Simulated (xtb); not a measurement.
xtb input (GFN1-xTB):

```bash
xtb mol.xyz --gfn 1 --sp --chrg 0 --uhf 0
```
mol.xyz:
```
5

Si    -0.33090018    -0.00113587     0.04276490
F     -0.93079708     1.41535415    -0.28043517
F     -1.00348290    -1.05636039    -0.90850385
F     -0.69092882    -0.36800522     1.52821595
Cl     1.66232245     0.00570619    -0.21483535
```

End of the output:

```
         :::::::::::::::::::::::::::::::::::::::::::::::::::::
         ::                     SUMMARY                     ::
         :::::::::::::::::::::::::::::::::::::::::::::::::::::
         :: total energy             -21.815729915520 Eh    ::
         :: gradient norm              0.021662097576 Eh/a0 ::
         :: HOMO-LUMO gap              8.954225524603 eV    ::
         ::.................................................::
         :: SCC energy               -21.873342380964 Eh    ::
         :: -> electrostatic           0.032139785567 Eh    ::
         :: repulsion energy           0.058941681020 Eh    ::
         :: dispersion energy         -0.001329215576 Eh    ::
         :: halogen bond corr.         0.000000000000 Eh    ::
         :: add. restraining           0.000000000000 Eh    ::
         :: total charge              -0.000000000000 e     ::
         :::::::::::::::::::::::::::::::::::::::::::::::::::::

           -------------------------------------------------
          |                Property Printout                |
           -------------------------------------------------

    * Orbital Energies and Occupations

         #    Occupation            Energy/Eh            Energy/eV
      -------------------------------------------------------------
         1        2.0000           -0.9331500             -25.3923
       ...           ...                  ...                  ...
         4        2.0000           -0.8522293             -23.1903
         5        2.0000           -0.6055722             -16.4785
         6        2.0000           -0.5756974             -15.6655
         7        2.0000           -0.5756974             -15.6655
         8        2.0000           -0.5743252             -15.6282
         9        2.0000           -0.5616481             -15.2832
        10        2.0000           -0.5616481             -15.2832
        11        2.0000           -0.5410442             -14.7226
        12        2.0000           -0.5410442             -14.7226
        13        2.0000           -0.5381552             -14.6439
        14        2.0000           -0.5103164             -13.8864
        15        2.0000           -0.4871616             -13.2563
        16        2.0000           -0.4871616             -13.2563 (HOMO)
        17                         -0.1580999              -4.3021 (LUMO)
        18                         -0.1106558              -3.0111
Note: The following floating-point exceptions are signalling: IEEE_DENORMAL
normal termination of xtb
        19                         -0.1106558              -3.0111
        20                         -0.0633753              -1.7245
        21                         -0.0633753              -1.7245
        22                         -0.0571766              -1.5559
        23                          0.0184356               0.5017
        24                          0.0184356               0.5017
        25                          0.0369817               1.0063
        26                          0.2536563               6.9023
        27                          0.2536563               6.9023
       ...                                ...                  ...
        30                          0.8778113              23.8865
      -------------------------------------------------------------
                  HL-Gap            0.3290617 Eh            8.9542 eV
             Fermi-level           -0.3226307 Eh           -8.7792 eV

  Mulliken/CM5 charges         n(s)   n(p)   n(d)
     1Si    0.64928  0.52832   0.823  1.218  1.309
     2F    -0.20927 -0.18552   1.752  5.458  0.000
     3F    -0.20927 -0.18552   1.752  5.458  0.000
     4F    -0.20927 -0.18552   1.752  5.458  0.000
     5Cl   -0.02147  0.02823   1.887  5.148 -0.013

Wiberg/Mayer (AO) data.
largest (>0.10) Wiberg bond orders for each atom

 ---------------------------------------------------------------------------
     #   Z sym  total        # sym  WBO       # sym  WBO       # sym  WBO
 ---------------------------------------------------------------------------
     1  14 Si   5.171 --     5 Cl   1.414     3 F    1.252     2 F    1.252
                             4 F    1.252
     2   9 F    1.343 --     1 Si   1.252
     3   9 F    1.343 --     1 Si   1.252
     4   9 F    1.343 --     1 Si   1.252
     5  17 Cl   1.523 --     1 Si   1.414
 ---------------------------------------------------------------------------

Topologies differ in total number of bonds
Writing topology from bond orders to xtbtopo.mol

 dipole moment from electron density (au)
     X       Y       Z
   0.2111   0.0007  -0.0273  total (Debye):    0.541

           -------------------------------------------------
          | TOTAL ENERGY              -21.815729915520 Eh   |
          | GRADIENT NORM               0.021662097576 Eh/α |
          | HOMO-LUMO GAP               8.954225524603 eV   |
           -------------------------------------------------

------------------------------------------------------------------------
------------------------------------------------------------------------
 total:
 SCF:
```
